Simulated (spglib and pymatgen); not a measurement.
A powder of Er(BRh)4 is tetragonal.

Simulated powder pattern, Cu Kα, λ = 1.54184 Å (kinematic, ideal powder, no thermal factors, no anomalous dispersion; the 18 strongest lines at most, above 1 %, up to 2θ = 90°):

```tsv
2θ (°)	I/Imax (%)
23.59	9.0
23.88	8.0
32.07	61
33.61	8.4
33.82	21
39.68	100
40.04	42
40.38	35
41.65	11
43.70	12
54.40	9.6
54.97	8.8
64.19	11
64.45	14
64.97	8.3
70.65	9.5
71.14	23
84.44	8.5
```

Problem. Assign Miller indices and find the cell.

Solution. Centring I, a = b = 7.542 Å, c = 14.904 Å, α = β = γ = 90.00°. Lines: 23.59° (200), 23.88° (004), 32.07° (213), 33.61° (220), 33.82° (204), 39.68° (312), 40.04° (116), 40.38° (215), 41.65° (224), 43.70° (321), 54.40° (420), 54.97° (208), 64.19° (512), 64.45° (336), 64.97° (1 1 10), 70.65° (440), 71.14° (408), 84.44° (536). The structure behind the pattern has space group I4₁/acd, origin choice 1 (No. 142); the lines alone need not fix it.

Coordinates from mp-14481 of the Materials Project (computed, not measured). By spglib and pymatgen, symprec 0.01 Å.
